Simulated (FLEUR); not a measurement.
FLEUR run on SrTe (Fm-3m, 2 atoms in the cell): self-consistent single point.

Method: PBE, all-electron FLAPW (FLEUR), scalar-relativistic valence.

```
CELL_PARAMETERS angstrom
      0.00000     3.33599     3.33599
      3.33599     0.00000     3.33599
      3.33599     3.33599     0.00000
ATOMIC_POSITIONS crystal
  Sr 0.00000 0.00000 0.00000
  Te 0.50000 0.50000 0.50000
```

Reference input (self-consistent single point, DFT, PBE, all-electron FLAPW (FLEUR), scalar-relativistic valence): Kmax = 3.8 1/bohr; GmaxXC = 15.2 1/bohr; xcFunctional = pbe; jspins = 1; l_soc = F; mode = hist; fermiSmearingEnergy = 0.00036749 Htr; mesh (inpgen div1-3) = 9 9 9; inpgen gamma flag = false; Gmax = 15.2 1/bohr; numbands = 0; maxIterBroyd = 99. This run's input differs from it in these lines:

```diff
@@ -14,3 +14,3 @@
 &comp jspins=1 /
-&kpt div1=9 div2=9 div3=9 /
+&kpt div1=6 div2=6 div3=6 gamma=t /
 &end /
```

Log, with long lists cut:

```
 Iteration:     1   Distance:       3.28278973 me/bohr^3
 Iteration:     2   Distance:       3.04573667 me/bohr^3
 Iteration:     3   Distance:       1.41038092 me/bohr^3
 Iteration:     4   Distance:       0.53795532 me/bohr^3
 Iteration:     5   Distance:       0.48542478 me/bohr^3
   [... 5 lines left out ...]
 Iteration:    11   Distance:       0.00072178 me/bohr^3
 Iteration:    12   Distance:       0.00071449 me/bohr^3
 Iteration:    13   Distance:       0.00012280 me/bohr^3
 Iteration:    14   Distance:       0.00000819 me/bohr^3
 Run finished successfully
 Stop message:
   Structural relaxation: Done

[file out, last iteration]
             iter=     15
[...]
          total density-effective poten   -1.6463389965E+04
          total charge density-energy d   -2.8147535863E+02
 Updated energy parameters for spin:           1
[...]
 fermi energy and band-weighting factors:

[...]
FERMIE:
          first approx. to ef    (T=0)  :   0.180865 htr   (energy of the highest occ. eigenvalue)
          number of occ. states  (T=0)  :        208
          first approx. to seigv (T=0)  : -15.400587 htr
          sum of weights of occ. states :  13.000000
          sum of semicore charge        :   0.000000 e
FERHIS:  Fermi-Energy by histogram:
          bandgap                     :   0.063624 htr
   [... lines left out ...]
          charge neutrality (T=0)     :   0.000000    (zero if the highest occ. eigenvalue is "entirely" occupied)
 Direct bandgap for spin            1 :    9.0527979594666130E-002  Htr
 ---->    free energy=                     -9976.8902296363 htr
   [... lines left out ...]
      extrapolation for T->0
 ---->    total electron energy=           -9976.8902296363 htr
 ***** TOTAL FORCES ON ATOMS *****
 TOTAL FORCE FOR ATOM TYPE=  1  X=  0.000   Y=  0.000   Z=  0.000
                       FX_TOT= 0.000000 FY_TOT= 0.000000 FZ_TOT= 0.000000
 TOTAL FORCE FOR ATOM TYPE=  2  X=  6.304   Y=  6.304   Z=  6.304
                       FX_TOT= 0.000000 FY_TOT= 0.000000 FZ_TOT= 0.000000
 Structural relaxation: Done
```

The run converged in 14 iterations. FLEUR gives forces in its relaxation mode, with a further iteration, so its stop message speaks of a relaxation. Against the reference run the free energy stays essentially unchanged (within 1 meV/atom) and the gap on the mesh goes from 1.764 to 1.731 eV.

The starting cell has typed, rounded lattice constants, without a prior relaxation at this level. Its lattice was rescaled by a random factor within 2.5 % of one. Spin-orbit coupling is off. Values depend on the basis (sphere radii, cutoffs, local orbitals), which need not be converged.

Cost on one core of a shared machine: roughly 40 s.
